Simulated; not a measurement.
Species: CH$_{5}$B$_{3}$, SMILES `BBB=C` (H–B–B–B torsion 91°, B–B–B–C torsion 2°) (charge 0, multiplicity 1), formula CH$_{5}$B$_{3}$.

Problem. How many basis functions does frozen-core CCSD(T)/cc-pVTZ // CAM-B3LYP-D3(BJ)/def2-TZVP use, how many core orbitals are frozen, and how many electrons are correlated?

Solution. 190 basis functions and 4 frozen orbitals, which leaves 18 correlated electrons. Core time is of the order of minutes.
